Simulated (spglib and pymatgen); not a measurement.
# Nb3GeTe6 in Pnma

Space group Pnma (No. 62); a = 6.524 Å, b = 14.604 Å, c = 11.714 Å, α = 90.00°, β = 90.00°, γ = 90.00°

```json
[
 {"atom": "Nb", "site": "4c", "symmetry": ".m.", "x": "0.1966", "y": "0.2500", "z": "0.5301"},
 {"atom": "Nb", "site": "4c", "symmetry": ".m.", "x": "0.4658", "y": "0.2500", "z": "0.1861"},
 {"atom": "Nb", "site": "4c", "symmetry": ".m.", "x": "0.1728", "y": "0.2500", "z": "0.8345"},
 {"atom": "Ge", "site": "4c", "symmetry": ".m.", "x": "0.0753", "y": "0.2500", "z": "0.0756"},
 {"atom": "Te", "site": "8d", "symmetry": "1", "x": "0.1476", "y": "0.6218", "z": "0.1818"},
 {"atom": "Te", "site": "8d", "symmetry": "1", "x": "0.2868", "y": "0.1213", "z": "0.3407"},
 {"atom": "Te", "site": "8d", "symmetry": "1", "x": "0.1362", "y": "0.6248", "z": "0.4946"}
]
```

**Question.** How many optical modes are there at Γ, of which symmetry, and which show in IR and Raman spectra?

**Answer.** Point group mmm, 40 atoms in the primitive cell, 120 modes. Γ = 17Ag + 13B1g + 17B2g + 13B3g + 13Au + 17B1u + 13B2u + 17B3u. Acoustic: B1u + B2u + B3u. IR active: 16B1u + 12B2u + 16B3u. Raman active: 17Ag + 13B1g + 17B2g + 13B3g. Silent: 13Au. (Labels as in phonopy's character tables, standard setting.)

Structure: Materials Project mp-28754, relaxed with DFT. Analysis: spglib and pymatgen, 0.01 Å.
